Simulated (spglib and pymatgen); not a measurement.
## Gd3ErNi4 in Pmm2

Space group Pmm2 (No. 25); a = 3.726 Å, b = 4.201 Å, c = 10.183 Å, α = β = γ = 90.00°

```tsv
atom	site	symmetry	x	y	z
Gd	1b	mm2	0.0000	0.5000	0.8613
Gd	1a	mm2	0.0000	0.0000	0.1437
Gd	1c	mm2	0.5000	0.0000	0.6368
Er	1d	mm2	0.5000	0.5000	0.3618
Ni	1d	mm2	0.5000	0.5000	0.0734
Ni	1b	mm2	0.0000	0.5000	0.5655
Ni	1a	mm2	0.0000	0.0000	0.4264
Ni	1c	mm2	0.5000	0.0000	0.9312
```

The cell is strained by -3 % along [100]; perpendicular directions and fractional coordinates are kept.

**Question.** Give the symmetry of the changed crystal and its independent sites.

**Answer.** Orthorhombic, point group mm2 (order 4, from 4), Pearson symbol oP8. Geometry alone; nothing is said of energy. Sites in one of the equivalent settings:

Space group Pmm2 (No. 25); a = 3.6143 Å, b = 4.2005 Å, c = 10.1826 Å, α = 90.00°, β = 90.00°, γ = 90.00°

```
atom  site  symmetry       x       y       z
----  ----  --------  ------  ------  ------
Gd      1b       mm2  0.0000  0.5000  0.8613
Gd      1a       mm2  0.0000  0.0000  0.1437
Gd      1c       mm2  0.5000  0.0000  0.6368
Er      1d       mm2  0.5000  0.5000  0.3618
Ni      1d       mm2  0.5000  0.5000  0.0734
Ni      1b       mm2  0.0000  0.5000  0.5655
Ni      1a       mm2  0.0000  0.0000  0.4264
Ni      1c       mm2  0.5000  0.0000  0.9312
```

The structure is the DFT-relaxed one (GGA, GGA+U or r2SCAN) of Materials Project entry mp-1224942. Worked out with spglib and pymatgen to 0.01 Å.
